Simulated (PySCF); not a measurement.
Gas-phase reaction: P + H₂ = PH₂

Energies from PySCF (xtb for GFN2), thermal terms from the rigid-rotor harmonic-oscillator model, ideal gas at 1 bar. † marks an energy on the PBE0/def2-TZVP geometry and frequencies; other levels use their own. MP2 freezes the core. 6-31G* has spherical d functions here. Open shells (unrestricted): P (multiplicity 4), PH₂ (multiplicity 2); the rest are closed-shell singlets. GFN2 has no spin-polarisation term. PH₂: computed as isolated molecules; such fragments, hydroxides, amides, oligomers or adducts are transient or little studied in the gas. MP2 isn't extrapolated to the basis-set limit.

r2SCAN/def2-TZVP† gives ΔH°(298 K) = -196 kJ.

Task: What do GFN2-xTB, MP2/def2-TZVPP†, HF/6-31G* give?

Result: GFN2-xTB: -303 kJ; MP2/def2-TZVPP†: -159 kJ; HF/6-31G*: -80 kJ. For scale, ΔH°(298 K) is -196 kJ at this level, -200 kJ at ωB97M-V/def2-TZVP†, and runs from -303 to -80 kJ over the 20 levels computed.
